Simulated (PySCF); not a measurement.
Gas-phase reaction: O₃ + 6 BF₂ = 3 BOF + 3 BF₃

Method: PySCF energies plus ideal-gas RRHO corrections (1 bar). The comparison is the NASA 1993 polynomial table, which mixes measured and estimated data. After a fit of one offset per element over all species, the range-separated, M06-2X, PBE0/def2-QZVP and CCSD(T)/def2-TZVPP enthalpies, where run, lie to one side of the table for O₃ (+19 kJ/mol), BF₂ (+92 kJ/mol), BOF (+19 kJ/mol): a fault of the table's entry, another state or a shared error of the levels is possible; this was not checked at source. † marks an energy on the PBE0/def2-TZVP geometry and frequencies; other levels use their own. CCSD(T) freezes the core. 6-31G* has spherical d functions here. Open shells (unrestricted): BF₂ (multiplicity 2); the rest are closed-shell singlets. B3LYP is the form with VWN-RPA correlation. For this reaction the table lies outside the span of B3LYP, CCSD(T), M06-2X, MP2, PBE0, r2SCAN, ωB97M-V, ωB97X-V in their largest bases here; which side is off was not settled. CCSD(T) isn't extrapolated to the basis-set limit; its ΔH°(298 K) is -2345.6 kJ in def2-SVP and -2291.0 kJ in def2-TZVPP. The harmonic model lacks anharmonicity and excited electronic states, which grow with temperature; levels with a mode under 35 cm⁻¹ are left out. Strong static correlation: O₃. The table's entry may be an old estimate for BF₂, BOF (not checked at source). Warning, large T1 diagnostic: O₃ (CCSD(T)/def2-SVP†).

log10 K (1 bar standard state):

```
T (K)  table  B3LYP/6-31G*  CCSD(T)/def2-SVP†  HF/6-31G*  HF/def2-TZVP†  M06-2X/def2-TZVP†
-----  -----  ------------  -----------------  ---------  -------------  -----------------
800    103.6         134.8              138.7      132.4          128.4              136.6
1000    79.9         105.1              108.2      103.1          100.0              106.5
1200    64.2          85.3               87.9       83.6           81.0               86.5
2000    32.8          45.8               47.4       44.7           43.3               46.6
2500    23.4          34.1               35.3       33.2           32.1               34.7
```
Ten kJ in ΔG° is worth 0.65 decades in K at 800 K and 0.21 at 2500 K.
